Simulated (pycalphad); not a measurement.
**Phase fractions of Cu-26.48Mg (wt.%)**

All values are pycalphad results on the COST 507 light-alloy database (1999) (1 atm), not direct measurements. The database dates from 1999; later assessments differ in places, in temperatures and in the compounds included. Amounts are mole fractions of atoms. Diffusion is slow at the low end, where real alloys seldom reach equilibrium.

```
T (K)  LIQUID  LAVES_C15  CUMG2
-----  ------  ---------  -----
1000    1.000          -      -
950     0.856      0.144      -
900     0.689      0.311      -
850     0.580      0.420      -
800         -      0.581  0.419
750         -      0.572  0.428
700         -      0.564  0.436
650         -      0.558  0.442
600         -      0.554  0.446
550         -      0.550  0.450
500         -      0.548  0.452
450         -      0.547  0.453
400         -      0.546  0.454
350         -      0.545  0.455
```

Database names, with the compositions (at.%) that they take in these runs: LAVES_C15: Cu 64-67 Mg 33-36; CUMG2: Mg 67 Cu 33.
